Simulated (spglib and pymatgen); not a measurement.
Simulated powder pattern, Fe Kα, λ = 1.93735 Å (kinematic, ideal powder, no thermal factors, no anomalous dispersion; the 14 strongest lines at most, above 1 %, up to 2θ = 90°):

```
2θ (°)  I/Imax (%)
------  ----------
38.92           31
41.43           28
42.14           92
43.42           23
44.81           45
46.18           45
49.01           24
49.35           70
50.32           25
51.38           22
53.70          100
54.65           71
58.62           38
67.38           47
```

Problem. Which structure gives this pattern?
(A) TiNi, P-3 (No. 147), a = b = 7.2189 Å, c = 5.3125 Å, α = β = 90.00°, γ = 120.00°
(B) InAs, P6₃mc (No. 186), a = b = 4.3114 Å, c = 7.0888 Å, α = β = 90.00°, γ = 120.00°
(C) TiAs2, Pnnm (No. 58), a = 8.9408 Å, b = 13.2408 Å, c = 3.4924 Å, α = β = γ = 90.00°
(D) Ti5Ga4, P6₃/mcm (No. 193), a = b = 7.8341 Å, c = 5.4199 Å, α = β = 90.00°, γ = 120.00°

Solution. C, TiAs2, Pnnm (No. 58), a = 8.9408 Å, b = 13.2408 Å, c = 3.4924 Å, α = β = γ = 90.00°

Other candidates: Ti5Ga4, DFT-relaxed, Materials Project mp-30675; InAs, DFT-relaxed, Materials Project mp-1007652; TiNi, DFT-relaxed, Materials Project mp-2716.

Coordinates from mp-604647 of the Materials Project (computed, not measured). Analysis: spglib and pymatgen, 0.01 Å.
